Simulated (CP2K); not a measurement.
```yaml
crystal:
  lattice:
    - [3.88011, 0.00000, 0.00000]
    - [1.94005, 3.36027, 0.00000]
    - [1.94005, 1.12009, 3.16809]
  atoms:
    - { symbol: Ca, position: [0.00911, 0.00911, 0.99089] }
    - { symbol: F, position: [0.25000, 0.25000, 0.25000] }
    - { symbol: F, position: [0.75000, 0.75000, 0.75000] }
```

Computed with PBE, GAPW, pob-DZVP-rev2 basis, all electrons, non-relativistic run with CP2K.

The set-up and first iterations of a CP2K log for CaF2 (I4mm, 3 atoms in the cell):

```
 GLOBAL| Method name                                                        CP2K
 GLOBAL| Project name                                                       bulk
 GLOBAL| Run type                                                   ENERGY_FORCE

 TOTAL NUMBERS AND MAXIMUM NUMBERS

  Total number of            - Atomic kinds:                                   2
                             - Atoms:                                          3
                             - Shell sets:                                    21
                             - Shells:                                        21
                             - Primitive Cartesian functions:                 48
                             - Cartesian basis functions:                     50
                             - Spherical basis functions:                     47

  Maximum angular momentum of the orbital basis functions:                     2

   [... lines left out ...]
                        eps_scf:                                        1.00E-07
                        eps_diis:                                       1.00E-01
                        eps_eigval:                                     1.00E-05
                        level_shift [a.u.]:                             0.000000
                        added MOs                                         7    0
                        Mixing method:                            BROYDEN_MIXING
                                                charge density mixing in g-space
                        Smear method:                                FERMI_DIRAC
                        Electronic temperature [K]:                        232.1
                        Electronic temperature [a.u.]:                  7.35E-04
                        Accuracy threshold:                             1.00E-10
                        No outer SCF

 Extrapolation method: initial_guess

 Number of electrons:                                                         38
 Number of occupied orbitals:                                                 19
 Number of molecular orbitals:                                                26

 Number of orbital functions:                                                 47
 Number of independent orbital functions:                                     47
 SCF WAVEFUNCTION OPTIMIZATION

  Step     Update method      Time    Convergence         Total energy    Change
     1 NoMix/Diag. 0.20E+00      -     7.78937493      -876.5655633975 -8.77E+02
     2 Broy./Diag. 0.20E+00      -     0.14666398      -875.9224969164  6.43E-01
     3 Broy./Diag. 0.20E+00      -     0.12109143      -877.0189364130 -1.10E+00
     4 Broy./Diag. 0.20E+00      -     0.16063638      -876.2380968842  7.81E-01
     5 Broy./Diag. 0.20E+00      -     0.13721535      -877.4149206294 -1.18E+00
     6 Broy./Diag. 0.20E+00      -     0.12523397      -876.4131053711  1.00E+00
```

How does the run end?

The run ended unconverged after 100 iterations. It gives no final result for the task that was set. The log goes on:

```
   [... 90 lines left out ...]
    97 Broy./Diag. 0.20E+00      -     0.00019921      -876.9198162084 -1.32E-03
    98 Broy./Diag. 0.20E+00      -     0.00017662      -876.9183818773  1.43E-03
    99 Broy./Diag. 0.20E+00      -     0.00016555      -876.9196016636 -1.22E-03
   100 Broy./Diag. 0.20E+00      -     0.00015047      -876.9184397381  1.16E-03
  Leaving inner SCF loop after reaching   100 steps.

  Overlap energy of the core charge distribution:               0.00000000000000
  Self energy of the core charge distribution:               -498.45477093254834
  Core Hamiltonian energy:                                   -410.35490813266711
  Hartree energy:                                              77.29379726738382
  Exchange-correlation energy:                                -13.48377979754007

  GAPW| Exc from hard and soft atomic rho1:                   -43.37389590031289
  GAPW| local Eh = 1 center integrals:                         11.45511775757866
  Electronic entropic energy:                                  -0.00000000000000
  Fermi energy:                                                 0.15082114951521

  Total energy:                                              -876.91843973810580
  Total energy (extrapolated to T->0):                       -876.91843973810580

   [... lines left out ...]
 * /| |                                                                        *
 * / \                                                            qs_scf.F:702 *
 *******************************************************************************

 ===== Routine Calling Stack =====

            4 scf_env_do_scf
            3 qs_energies
            2 qs_forces
            1 CP2K
Abort(1) on node 0 (rank 0 in comm 0): application called MPI_Abort(MPI_COMM_WORLD, 1) - process 0
```

The starting cell has typed, rounded lattice constants, without a prior relaxation at this level. Its lattice was rescaled by up to half a per cent. One atom was moved a little off its site on purpose. Values carry the incompleteness of an atom-centred basis.

The run was DFT PBE, GAPW, pob-DZVP-rev2 basis, all electrons, non-relativistic. Main settings of its input:

```
setting                                value
----------------------  --------------------
CUTOFF                                400 Ry
REL_CUTOFF                             50 Ry
SMEAR/METHOD                     FERMI_DIRAC
ELECTRONIC_TEMPERATURE              232.09 K
KPOINTS/SCHEME          MONKHORST-PACK 3 3 3
XC_FUNCTIONAL                            PBE
Ca/BASIS_SET                   pob-DZVP-rev2
Ca/POTENTIAL                             ALL
F/BASIS_SET                    pob-DZVP-rev2
F/POTENTIAL                              ALL
METHOD                                  GAPW
EPS_DEFAULT                            1e-10
```
